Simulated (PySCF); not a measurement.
Gas-phase reaction: 3 GeH2Cl2 + 2 F2 → 2 GeH3Cl + GeF4 + 4 Cl

Computed with PySCF (xtb for GFN2) and rigid-rotor harmonic-oscillator thermochemistry at 1 bar. † marks an energy on the PBE0/def2-TZVP geometry and frequencies; other levels use their own. CCSD(T) freezes the core. 6-31G* has spherical d functions here. Open shells (unrestricted): Cl (multiplicity 2, electronic degeneracy 6); the rest are closed-shell singlets. GFN2 has no spin-polarisation term. Spin-orbit splitting is ignored; it lowers the true energy and changes the entropy of Cl. B3LYP is the form with VWN-RPA correlation. Ge: all electrons, no relativistic terms. CCSD(T) isn't extrapolated to the basis-set limit; its ΔH°(298 K) is -279.3 kJ in def2-SVP and -234.3 kJ in def2-TZVPP. The harmonic model lacks anharmonicity and excited electronic states, which grow with temperature; levels with a mode under 35 cm⁻¹ are left out.

ΔH° and ΔS° at 298 K: B3LYP/def2-TZVP† -218 kJ, 198 J/K; CCSD(T)/def2-SVP† -279 kJ, 198 J/K; CCSD(T)/def2-TZVPP† -234 kJ, 198 J/K; GFN2-xTB 129 kJ, 205 J/K; HF/6-31G* -597 kJ, 197 J/K; M06-2X/def2-TZVP† -233 kJ, 198 J/K.

Q: With the heat capacities included, give log10 K (1 bar) at 600, 1000, 1200, 1800, 2500 K from B3LYP/def2-TZVP†, CCSD(T)/def2-SVP†, CCSD(T)/def2-TZVPP†, GFN2-xTB, HF/6-31G*, M06-2X/def2-TZVP†.

A: 
```json
[
 {"T (K)": "600", "B3LYP/def2-TZVP†": "29.4", "CCSD(T)/def2-SVP†": "34.7", "CCSD(T)/def2-TZVPP†": "30.8", "GFN2-xTB": "-0.4", "HF/6-31G*": "62.4", "M06-2X/def2-TZVP†": "30.8"},
 {"T (K)": "1000", "B3LYP/def2-TZVP†": "22.0", "CCSD(T)/def2-SVP†": "25.2", "CCSD(T)/def2-TZVPP†": "22.8", "GFN2-xTB": "4.2", "HF/6-31G*": "41.8", "M06-2X/def2-TZVP†": "22.8"},
 {"T (K)": "1200", "B3LYP/def2-TZVP†": "20.2", "CCSD(T)/def2-SVP†": "22.8", "CCSD(T)/def2-TZVPP†": "20.9", "GFN2-xTB": "5.4", "HF/6-31G*": "36.7", "M06-2X/def2-TZVP†": "20.8"},
 {"T (K)": "1800", "B3LYP/def2-TZVP†": "17.2", "CCSD(T)/def2-SVP†": "18.9", "CCSD(T)/def2-TZVPP†": "17.6", "GFN2-xTB": "7.4", "HF/6-31G*": "28.2", "M06-2X/def2-TZVP†": "17.6"},
 {"T (K)": "2500", "B3LYP/def2-TZVP†": "15.5", "CCSD(T)/def2-SVP†": "16.8", "CCSD(T)/def2-TZVPP†": "15.9", "GFN2-xTB": "8.5", "HF/6-31G*": "23.5", "M06-2X/def2-TZVP†": "15.9"}
]
```
